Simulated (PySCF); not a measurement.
Ligand exchange on a metal centre used in film growth or etching (Sc Br-H). All species are isolated molecules in the gas phase.

These are B3LYP-D3(BJ)/def2-TZVP // BP86-D3(BJ)/def2-SVP in PySCF values and carry that method's errors. All candidates: neutral, multiplicity 1. B3LYP has the VWN-RPA correlation part, as in Gaussian. 

The dipole moment is 0.00 D and the HOMO comes out as -7.34 eV. The HOMO–LUMO gap comes out as 4.49 eV.

Q: Name which member has these values.
A) [Sc(Br)2(H)]
B) [Sc(Br)3]
C) [Sc(H)3]

A: C, [Sc(H)3]. The others give [Sc(Br)3]: 0.00 D, -8.30 eV, 4.62 eV; [Sc(Br)2(H)]: 0.25 D, -8.09 eV, 4.63 eV
